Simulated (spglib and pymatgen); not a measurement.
## Rb2MnF5 in P4/mmm

Space group P4/mmm (No. 123); a = b = 5.985 Å, c = 4.164 Å, α = β = γ = 90.00°

```tsv
atom	site	symmetry	x	y	z
Rb	2e	mmm.	0.0000	0.5000	0.5000
Mn	1a	4/mmm	0.0000	0.0000	0.0000
F	1b	4/mmm	0.0000	0.0000	0.5000
F	4j	m.2m	0.2205	0.2205	0.0000
```

**Question.** Describe the stacking of atomic layers parallel to (100) and the surface mesh of an ideal cut.

**Answer.** Surface mesh 4.164 Å × 5.985 Å, angle 90.0°, area 24.92 Å². The stacking repeats (up to a lateral shift) every 5.985 Å. Layers (atoms within 0.1 Å grouped), per mesh:

```json
[
 {"layer": "1", "height (Å)": "0.00", "atoms": "Rb", "gap to next (Å)": "1.67"},
 {"layer": "2", "height (Å)": "1.67", "atoms": "F2", "gap to next (Å)": "1.32"},
 {"layer": "3", "height (Å)": "2.99", "atoms": "F Mn Rb", "gap to next (Å)": "1.32"},
 {"layer": "4", "height (Å)": "4.31", "atoms": "F2", "gap to next (Å)": "1.67"}
]
```

The structure is the DFT-relaxed one (GGA, GGA+U or r2SCAN) of Materials Project entry mp-555014. Worked out with spglib and pymatgen to 0.01 Å.
